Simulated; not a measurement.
A thermal frame of MgSe (rock salt), cell Mg32Se32, started from the crystal [in the run: it stayed crystalline; mean temperature 1522 K (target 1440 K); density 3.67 g/cm³, volume +15 % from the start crystal's; mean pressure 0.5 GPa against a target of 0], from MD with PBE, large-core Se at 1440 K. Level of theory: PBE, large-core Se (plane waves, PAW).

```json
{
 "plane_wave_cutoff": "420 eV",
 "k-points": "Γ only",
 "Fermi-Dirac width": "0.124 eV",
 "spin": "not polarised; no spin-orbit coupling"
}
```

A check of the k-sampling: on the last frame of the same run a denser mesh moved the PBE, large-core Se forces by 0.029 eV/Å rms, the static pressure by -0.18 GPa and the free energy by -18 meV/atom.

```yaml
crystal:
  lattice:
    - [11.43604, 0.00000, 0.00000]
    - [0.00000, 11.43604, 0.00000]
    - [0.00000, 0.00000, 11.43604]
  atoms:
    - { symbol: Mg, position: [0.92680, 0.01912, 0.98207] }
    - { symbol: Mg, position: [0.00544, 0.33273, 0.28518] }
    - { symbol: Mg, position: [0.25880, 0.02778, 0.25450] }
    - { symbol: Mg, position: [0.24640, 0.28803, 0.98981] }
    - { symbol: Se, position: [0.28125, 0.02896, 0.98805] }
    - { symbol: Se, position: [0.22837, 0.25807, 0.22994] }
    - { symbol: Se, position: [0.05009, 0.99502, 0.20321] }
    - { symbol: Se, position: [0.98540, 0.27100, 0.95082] }
    - { symbol: Mg, position: [0.00297, 0.05326, 0.42111] }
    - { symbol: Mg, position: [0.05106, 0.31018, 0.74743] }
    - { symbol: Mg, position: [0.22467, 0.02789, 0.75871] }
    - { symbol: Mg, position: [0.25710, 0.27584, 0.47440] }
    - { symbol: Se, position: [0.28365, 0.01897, 0.50893] }
    - { symbol: Se, position: [0.25530, 0.28472, 0.75203] }
    - { symbol: Se, position: [0.97470, 0.02580, 0.73081] }
    - { symbol: Se, position: [0.03962, 0.26398, 0.48560] }
    - { symbol: Mg, position: [0.01696, 0.49896, 0.95559] }
    - { symbol: Mg, position: [0.97944, 0.76425, 0.21136] }
    - { symbol: Mg, position: [0.27249, 0.48833, 0.24937] }
    - { symbol: Mg, position: [0.23814, 0.77648, 0.99650] }
    - { symbol: Se, position: [0.27091, 0.55146, 0.93409] }
    - { symbol: Se, position: [0.33138, 0.80897, 0.23342] }
    - { symbol: Se, position: [0.03971, 0.56177, 0.19513] }
    - { symbol: Se, position: [0.97433, 0.77874, 0.96834] }
    - { symbol: Mg, position: [0.04016, 0.56634, 0.50697] }
    - { symbol: Mg, position: [0.97268, 0.79330, 0.75585] }
    - { symbol: Mg, position: [0.26405, 0.52976, 0.70452] }
    - { symbol: Mg, position: [0.21609, 0.79858, 0.47236] }
    - { symbol: Se, position: [0.24487, 0.52088, 0.48142] }
    - { symbol: Se, position: [0.22877, 0.75847, 0.70836] }
    - { symbol: Se, position: [0.98737, 0.50661, 0.73284] }
    - { symbol: Se, position: [0.00392, 0.77355, 0.43779] }
    - { symbol: Mg, position: [0.49368, 0.97061, 0.96697] }
    - { symbol: Mg, position: [0.55525, 0.28580, 0.25116] }
    - { symbol: Mg, position: [0.73369, 0.03314, 0.20331] }
    - { symbol: Mg, position: [0.71904, 0.29689, 0.01561] }
    - { symbol: Se, position: [0.70051, 0.09722, 0.96172] }
    - { symbol: Se, position: [0.78050, 0.27702, 0.24177] }
    - { symbol: Se, position: [0.51183, 0.07688, 0.26602] }
    - { symbol: Se, position: [0.46137, 0.30658, 0.00619] }
    - { symbol: Mg, position: [0.50897, 0.02817, 0.50006] }
    - { symbol: Mg, position: [0.47965, 0.29556, 0.75538] }
    - { symbol: Mg, position: [0.75330, 0.06220, 0.74020] }
    - { symbol: Mg, position: [0.75322, 0.28862, 0.46493] }
    - { symbol: Se, position: [0.79858, 0.03495, 0.48011] }
    - { symbol: Se, position: [0.73343, 0.27854, 0.70757] }
    - { symbol: Se, position: [0.50742, 0.04449, 0.75771] }
    - { symbol: Se, position: [0.48639, 0.29287, 0.49510] }
    - { symbol: Mg, position: [0.49081, 0.51998, 0.96676] }
    - { symbol: Mg, position: [0.53585, 0.74991, 0.23347] }
    - { symbol: Mg, position: [0.73054, 0.51610, 0.21904] }
    - { symbol: Mg, position: [0.75278, 0.71828, 0.96901] }
    - { symbol: Se, position: [0.76205, 0.48945, 0.93657] }
    - { symbol: Se, position: [0.74697, 0.73075, 0.19723] }
    - { symbol: Se, position: [0.49045, 0.50297, 0.24494] }
    - { symbol: Se, position: [0.54806, 0.77255, 0.00497] }
    - { symbol: Mg, position: [0.50704, 0.52619, 0.47343] }
    - { symbol: Mg, position: [0.46019, 0.78905, 0.74648] }
    - { symbol: Mg, position: [0.71941, 0.50397, 0.72241] }
    - { symbol: Mg, position: [0.79353, 0.71952, 0.49229] }
    - { symbol: Se, position: [0.79634, 0.49886, 0.46737] }
    - { symbol: Se, position: [0.77196, 0.72944, 0.72131] }
    - { symbol: Se, position: [0.49717, 0.57123, 0.74263] }
    - { symbol: Se, position: [0.57784, 0.76180, 0.46518] }
```

Question: Give the forces on all atoms (eV/Å), the static pressure (no kinetic part), the Kohn-Sham gap at the supercell's Γ point.

Answer: 
| atom | Fx Fy Fz |
|---|---|
| Mg1 | 0.857 0.383 -0.518 |
| Mg2 | 0.559 0.513 -0.987 |
| Mg3 | 1.155 -0.067 -0.165 |
| Mg4 | -1.000 -0.347 0.083 |
| Se5 | -0.441 -0.740 -0.520 |
| Se6 | -0.381 0.933 -0.113 |
| Se7 | -1.729 -0.363 -0.115 |
| Se8 | 0.622 -0.350 1.142 |
| Mg9 | 0.279 -0.355 0.076 |
| Mg10 | -1.470 -1.241 -0.659 |
| Mg11 | 0.019 0.029 -0.179 |
| Mg12 | 0.527 -0.252 -0.117 |
| Se13 | -0.829 0.156 -0.139 |
| Se14 | 1.315 -0.403 -0.395 |
| Se15 | 0.827 -0.367 0.745 |
| Se16 | -0.592 0.082 0.896 |
| Mg17 | 0.050 0.257 0.621 |
| Mg18 | -0.173 1.048 -0.064 |
| Mg19 | -1.083 0.102 -0.234 |
| Mg20 | 0.025 0.212 0.367 |
| Se21 | -1.206 0.190 1.159 |
| Se22 | -1.815 -0.294 0.149 |
| Se23 | 0.644 -2.183 -0.099 |
| Se24 | 0.577 0.395 1.162 |
| Mg25 | -1.334 -0.545 0.397 |
| Mg26 | 0.825 0.324 -0.831 |
| Mg27 | -0.141 -0.017 0.717 |
| Mg28 | 1.107 0.144 -0.021 |
| Se29 | 1.185 0.033 -0.602 |
| Se30 | -0.020 0.927 -0.103 |
| Se31 | 0.390 1.583 -0.924 |
| Se32 | -0.321 0.400 0.353 |
| Mg33 | -0.073 1.402 0.283 |
| Mg34 | -1.173 0.098 0.149 |
| Mg35 | -0.405 0.190 0.733 |
| Mg36 | 0.249 0.432 -0.298 |
| Se37 | 0.723 -2.256 1.292 |
| Se38 | 0.205 0.237 -0.724 |
| Se39 | 0.300 -1.114 -0.151 |
| Se40 | 1.823 -0.279 -0.335 |
| Mg41 | 0.477 -0.111 -0.158 |
| Mg42 | 0.909 -0.378 -0.167 |
| Mg43 | -0.246 -0.112 -0.737 |
| Mg44 | -0.118 -1.428 1.562 |
| Se45 | -1.472 0.270 -0.623 |
| Se46 | -0.719 0.552 -0.406 |
| Se47 | -0.043 -1.007 -1.622 |
| Se48 | 0.385 0.236 0.184 |
| Mg49 | 0.272 0.517 0.072 |
| Mg50 | -0.262 0.047 0.859 |
| Mg51 | 0.446 -0.254 0.392 |
| Mg52 | 0.678 -0.384 -0.607 |
| Se53 | -0.373 0.927 1.747 |
| Se54 | 1.445 0.721 0.394 |
| Se55 | 0.940 0.479 -0.297 |
| Se56 | -1.133 -0.732 -1.044 |
| Mg57 | 0.111 0.520 0.460 |
| Mg58 | 0.238 0.493 -0.267 |
| Mg59 | 0.493 0.111 -0.696 |
| Mg60 | -0.607 0.622 0.242 |
| Se61 | -0.049 0.591 -0.508 |
| Se62 | -0.767 0.491 0.044 |
| Se63 | 0.294 -1.150 -0.986 |
| Se64 | -0.976 0.085 0.134 |
- static pressure (no kinetic part): 0.57 GPa
- Kohn-Sham gap at the supercell's Γ point: 1.03 eV
